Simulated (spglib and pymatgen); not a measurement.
## Er(CoB)2: a form to analyse

```cif
data_B4Co4Er2
_chemical_formula_sum 'Er2 Co4 B4'
_space_group_name_H-M_alt 'I4/mmm'
_space_group_IT_number 139
_space_group_name_Hall '-I 4 2'
_cell_length_a 3.51816
_cell_length_b 3.51816
_cell_length_c 9.20341
_cell_angle_alpha 90.000
_cell_angle_beta 90.000
_cell_angle_gamma 90.000
loop_
_atom_site_label
_atom_site_type_symbol
_atom_site_symmetry_multiplicity
_atom_site_Wyckoff_symbol
_atom_site_fract_x
_atom_site_fract_y
_atom_site_fract_z
_atom_site_occupancy
Er1 Er 2 a 0.00000 0.00000 0.00000 1
Co1 Co 4 d 0.00000 0.50000 0.25000 1
B1 B 4 e 0.00000 0.00000 0.35024 1
```

Task: List the strongest reflections for Mo Kα radiation (λ = 0.71073 Å).

Result: Simulated powder pattern, Mo Kα, λ = 0.71073 Å (kinematic, ideal powder, no thermal factors, no anomalous dispersion; the 30 strongest lines at most, above 1 %, up to 2θ = 45°):

```tsv
2θ (°)	I/Imax (%)	hkl
8.86	1.8	(002)
12.42	83	(101)
16.43	3.1	(110)
17.68	47	(103)
17.77	27	(004)
18.69	100	(112)
23.31	30	(200)
24.98	1.2	(202)
25.17	15	(105)
26.49	24	(211)
29.41	22	(213)
29.46	25	(204)
31.59	23	(116)
33.20	9.9	(220)
33.54	5.4	(107)
34.57	11	(215)
35.57	4.8	(301)
35.99	3.5	(008)
37.86	4.9	(303)
37.90	11	(224)
38.37	21	(312)
41.25	5.4	(217)
42.11	3.0	(305)
42.43	3.2	(109)
42.97	5.0	(321)
43.32	7.3	(208)
44.94	5.5	(323)
```

Structure: Materials Project mp-568509, relaxed with DFT. Worked out with spglib and pymatgen to 0.01 Å.
